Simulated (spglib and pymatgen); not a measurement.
Total pair distribution g(r) of the ideal crystal, all pairs weighted alike, broadened by a Gaussian of σ = 0.08 Å:

```json
[
 {"r (Å)": "1.2", "g(r)": "0.00"},
 {"r (Å)": "1.3", "g(r)": "0.06"},
 {"r (Å)": "1.4", "g(r)": "0.74"},
 {"r (Å)": "1.5", "g(r)": "2.26"},
 {"r (Å)": "1.6", "g(r)": "2.16"},
 {"r (Å)": "1.7", "g(r)": "0.81"},
 {"r (Å)": "1.8", "g(r)": "0.16"},
 {"r (Å)": "1.9", "g(r)": "0.47"},
 {"r (Å)": "2.0", "g(r)": "0.82"},
 {"r (Å)": "2.1", "g(r)": "0.30"},
 {"r (Å)": "2.2", "g(r)": "0.03"},
 {"r (Å)": "2.3", "g(r)": "0.09"},
 {"r (Å)": "2.4", "g(r)": "0.63"},
 {"r (Å)": "2.5", "g(r)": "1.42"},
 {"r (Å)": "2.6", "g(r)": "1.94"},
 {"r (Å)": "2.7", "g(r)": "1.66"},
 {"r (Å)": "2.8", "g(r)": "1.24"},
 {"r (Å)": "2.9", "g(r)": "0.98"},
 {"r (Å)": "3.0", "g(r)": "0.55"},
 {"r (Å)": "3.1", "g(r)": "0.55"},
 {"r (Å)": "3.2", "g(r)": "1.10"},
 {"r (Å)": "3.3", "g(r)": "1.58"},
 {"r (Å)": "3.4", "g(r)": "1.14"},
 {"r (Å)": "3.5", "g(r)": "0.82"},
 {"r (Å)": "3.6", "g(r)": "0.81"},
 {"r (Å)": "3.7", "g(r)": "0.85"},
 {"r (Å)": "3.8", "g(r)": "1.09"},
 {"r (Å)": "3.9", "g(r)": "1.17"},
 {"r (Å)": "4.0", "g(r)": "0.83"},
 {"r (Å)": "4.1", "g(r)": "0.75"},
 {"r (Å)": "4.2", "g(r)": "1.04"},
 {"r (Å)": "4.3", "g(r)": "1.16"},
 {"r (Å)": "4.4", "g(r)": "0.98"},
 {"r (Å)": "4.5", "g(r)": "0.69"},
 {"r (Å)": "4.6", "g(r)": "0.99"},
 {"r (Å)": "4.7", "g(r)": "1.49"},
 {"r (Å)": "4.8", "g(r)": "1.54"},
 {"r (Å)": "4.9", "g(r)": "1.23"},
 {"r (Å)": "5.0", "g(r)": "1.18"},
 {"r (Å)": "5.1", "g(r)": "1.07"},
 {"r (Å)": "5.2", "g(r)": "0.68"},
 {"r (Å)": "5.3", "g(r)": "0.47"},
 {"r (Å)": "5.4", "g(r)": "0.52"},
 {"r (Å)": "5.5", "g(r)": "0.60"},
 {"r (Å)": "5.6", "g(r)": "0.81"},
 {"r (Å)": "5.7", "g(r)": "1.01"},
 {"r (Å)": "5.8", "g(r)": "1.24"},
 {"r (Å)": "5.9", "g(r)": "1.38"},
 {"r (Å)": "6.0", "g(r)": "1.28"}
]
```

Q: Pick the candidate that matches the pair distribution.
(A) BaV2(P2O7)2, P-1 (No. 2), a = 6.2620 Å, b = 6.3809 Å, c = 8.0633 Å, α = 96.44°, β = 101.24°, γ = 105.91°
(B) Na2V(PO4)2, P4bm (No. 100), a = b = 8.3511 Å, c = 5.0238 Å, α = β = γ = 90.00°
(C) LiVP2O7, P2₁ (No. 4), a = 4.8987 Å, b = 8.3196 Å, c = 7.0473 Å, α = γ = 90.00°, β = 108.29°

A: B, Na2V(PO4)2, P4bm (No. 100), a = b = 8.3511 Å, c = 5.0238 Å, α = β = γ = 90.00°

Other candidates: BaV2(P2O7)2, DFT-relaxed, Materials Project mp-557348; LiVP2O7, DFT-relaxed, Materials Project mp-18911.

Coordinates from mp-19329 of the Materials Project (computed, not measured). Worked out with spglib and pymatgen to 0.01 Å.
